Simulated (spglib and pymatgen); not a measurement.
# CdAg: one structure

```yaml
crystal:
  lattice:
    - [1.68062, -2.39928, 0.00000]
    - [1.68062, 2.39928, 0.00000]
    - [0.00000, 0.00000, 4.69335]
  atoms:
    - { symbol: Cd, position: [0.50000, 0.50000, 0.50000] }
    - { symbol: Ag, position: [0.00000, 0.00000, 0.00000] }
```

Q: Give the reciprocal lattice vectors (with 2π) and the volume of the Brillouin zone.

A: rows in 1/Å:
```
 1.8693  -1.3094   0.0000
 1.8693   1.3094   0.0000
 0.0000   0.0000   1.3387
```

Zone volume 6.554 Å⁻³.

Q: How many irreducible k-points remain of a Γ-centred 8×8×5 mesh, with time reversal?

A: 63 of 320.

The structure is the DFT-relaxed one (GGA, GGA+U or r2SCAN) of Materials Project entry mp-1226716. By spglib and pymatgen, symprec 0.01 Å.
